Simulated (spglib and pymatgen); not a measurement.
This cell was written in a non-standard basis with a shifted origin.

```cif
data_Br4Dy4O16W4
_chemical_formula_sum 'Br4 Dy4 O16 W4'
_space_group_name_H-M_alt 'P 1'
_space_group_IT_number 1
_cell_length_a 10.45708
_cell_length_b 11.14273
_cell_length_c 6.99413
_cell_angle_alpha 71.202
_cell_angle_beta 135.687
_cell_angle_gamma 114.706
loop_
_space_group_symop_operation_xyz
  'x, y, z'
loop_
_atom_site_label
_atom_site_type_symbol
_atom_site_fract_x
_atom_site_fract_y
_atom_site_fract_z
_atom_site_occupancy
Br1 Br 0.36251 0.16601 0.27044 1
Br2 Br 0.92511 0.20361 0.41184 1
Br3 Br 0.64441 0.70371 0.08564 1
Br4 Br 0.64321 0.66591 0.59664 1
Dy1 Dy 0.98641 0.41701 0.06844 1
Dy2 Dy 0.52821 0.45401 0.30074 1
Dy3 Dy 0.30121 0.95261 0.61384 1
Dy4 Dy 0.75941 0.91561 0.38154 1
O1 O 0.29381 0.85541 0.35984 1
O2 O 0.14251 0.73721 0.62274 1
O3 O 0.37381 0.14061 0.77464 1
O4 O 0.91381 0.22901 0.90764 1
O5 O 0.76851 0.97871 0.66994 1
O6 O 0.00421 0.98481 0.27134 1
O7 O 0.85191 0.48171 0.59684 1
O8 O 0.51911 0.39091 0.01234 1
O9 O 0.14511 0.63241 0.05954 1
O10 O 0.99381 0.51421 0.32244 1
O11 O 0.28341 0.38481 0.41094 1
O12 O 0.66081 0.36791 0.77674 1
O13 O 0.62681 0.00171 0.90554 1
O14 O 0.23741 0.48451 0.91614 1
O15 O 0.43571 0.88791 0.08544 1
O16 O 0.05021 0.88511 0.76614 1
W1 W 0.05331 0.55801 0.60884 1
W2 W 0.23431 0.81161 0.07344 1
W3 W 0.83021 0.05201 0.93114 1
W4 W 0.45741 0.31761 0.75114 1
```

### Question
Determine the space group and list the independent atoms.

### Answer
Triclinic, point group -1, Pearson symbol aP28; the primitive cell holds 28 atoms. Sites, in one of the equivalent choices of origin:

Space group P-1 (No. 2); a = 6.9941 Å, b = 7.3213 Å, c = 11.0839 Å, α = 104.39°, β = 107.88°, γ = 93.82°

```json
[
 {"atom": "Dy", "site": "2i", "symmetry": "1", "x": "0.3444", "y": "0.8844", "z": "0.2692"},
 {"atom": "Dy", "site": "2i", "symmetry": "1", "x": "0.6169", "y": "0.3426", "z": "0.2322"},
 {"atom": "W", "site": "2i", "symmetry": "1", "x": "0.2708", "y": "0.1864", "z": "0.8672"},
 {"atom": "W", "site": "2i", "symmetry": "1", "x": "0.2314", "y": "0.4095", "z": "0.3732"},
 {"atom": "Br", "site": "2i", "symmetry": "1", "x": "0.2628", "y": "0.0006", "z": "0.5189"},
 {"atom": "Br", "site": "2i", "symmetry": "1", "x": "0.8082", "y": "0.2813", "z": "0.0188"},
 {"atom": "O", "site": "2i", "symmetry": "1", "x": "0.3407", "y": "0.2700", "z": "0.0442"},
 {"atom": "O", "site": "2i", "symmetry": "1", "x": "0.0020", "y": "0.8753", "z": "0.2061"},
 {"atom": "O", "site": "2i", "symmetry": "1", "x": "0.6302", "y": "0.6396", "z": "0.2000"},
 {"atom": "O", "site": "2i", "symmetry": "1", "x": "0.6017", "y": "0.0170", "z": "0.1831"},
 {"atom": "O", "site": "2i", "symmetry": "1", "x": "0.0393", "y": "0.6500", "z": "0.6706"},
 {"atom": "O", "site": "2i", "symmetry": "1", "x": "0.2811", "y": "0.5936", "z": "0.2997"},
 {"atom": "O", "site": "2i", "symmetry": "1", "x": "0.3353", "y": "0.4987", "z": "0.5524"},
 {"atom": "O", "site": "2i", "symmetry": "1", "x": "0.3445", "y": "0.2081", "z": "0.2969"}
]
```

Coordinates from mp-1192384 of the Materials Project (computed, not measured). Analysis: spglib and pymatgen, 0.01 Å.
